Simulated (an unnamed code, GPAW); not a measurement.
# What relaxation does to the transmission of 10 junctions

A junction put together from bond lengths is quick to compute. How far is its transmission from that of the relaxed structure, and is geometry or basis the larger error?

Set-up. Relaxation with plane waves (unnamed code, PBE, force components under 0.03 eV/Å), lead ends held. Transmission: GPAW 26.7.0 in a basis of numerical atomic orbitals with PAW setups; lead and junction are solved self-consistently in repeated cells 9 Å or more across, their Hamiltonian and overlap matrices go into Green's functions with semi-infinite leads (ASE), and T is the Landauer transmission at zero bias, at the junction cell's Fermi level, for one spin or as the mean of both where a run is spin-polarised.

Results:

```
                                 junction  largest move (Å)  T as built, dzp  T relaxed, dzp  T relaxed, sz
 butane-1,4-diamine between two Ir chains              1.39          0.00885         0.00507         0.0119
Ir chain with a B atom on top of one atom              1.30             3.77            2.16           2.25
         BN in line between two Pb chains              1.21             1.38           0.691          0.703
         Ga chain with one P atom in line              1.16             1.75           0.182          0.187
benzene-1,4-diamine between two Au chains              1.13             0.22            0.01          0.037
Ga chain with a Ti atom bridging one bond              0.99             1.89           0.968           0.93
        Al chain with one Ag atom in line              0.96            0.512           0.959           0.93
 ethane-1,2-diamine between two Cu chains              0.95           0.0192         0.00447        0.00543
         CN in line between two Al chains              0.91             1.98           0.761           0.81
        Pd chain with two C atoms in line              0.60             2.83            2.46           1.88
```

**Reading.** Relaxation raises T in 1 junctions, lowers it in 9 and leaves it within 5 % in 0. The largest change as a ratio is for benzene-1,4-diamine between two Au chains, from 0.22 to 0.01. Moves over 0.6 Å, in 10 junctions, go beyond an adjustment of bond lengths: chain atoms buckled, a molecule turned or bonds were remade. In 8 of 10 cases the geometry matters more than the step from dzp to the minimal basis. The largest move doesn't predict the size of the change (r = 0.21).

**Limits.** The cell length was held, so a junction may stay under tension or compression; one local minimum was found. An evenly spaced straight chain is an idealisation of an electrode: free chains dimerise or zigzag, and their density of states has sharper edges than a bulk metal's. No run was spin-polarised, so magnetic states weren't tested. Spin-orbit coupling is left out, which matters for the heavier atoms here. Junctions whose dzp lead is shut at the Fermi level or whose end layer misses the lead by over 0.25 eV were left out, as were moves over 1.5 Å.

Wall times in the study that this comes from, which may hold more runs than are used here, on shared hosts:

| program | run | level | formula | atoms | k-mesh | cutoff | basis | transverse mesh | hardware | runs | wall time |
| --- | --- | --- | --- | --- | --- | --- | --- | --- | --- | --- | --- |
| unnamed code | relaxation of atoms | PBE | various | 14 to 34 | 1×1×2 to 1×1×3 | 420 eV | – | – | 4 threads of Arm Neoverse V1 | 4 | 2.7 to 11 min each |
| unnamed code | relaxation of atoms | PBE | Ga12P; Al14CN | 13 to 16 | 1×1×2 to 1×1×3 | 420 eV | – | – | 4 threads of Intel Xeon Platinum 8375C at 2.90GHz (Ice Lake) | 2 | 64 s to 2 min each |
| unnamed code | relaxation of atoms | PBE | H4Au6C3N | 28 | 1×1×2 | 420 eV | – | – | 4 threads of Arm Neoverse N1 | 1 | 13 min |
| unnamed code | relaxation of atoms | PBE | TiGa12; Pd8C | 13 to 18 | 1×1×2 to 1×1×3 | 420 eV | – | – | 4 threads of Arm Neoverse V2 | 2 | 2.2 to 2.4 min each |
| unnamed code | relaxation of atoms | PBE | Al14Ag | 15 | 1×1×2 | 420 eV | – | – | 4 threads of Intel Xeon 6975P-C (Granite Rapids) | 1 | 69 s |

[Logs are printed without paths, hosts, clocks, repeated set-up lines and the standing remarks that a program may print on its own settings, such as how far it seeks lower states.]
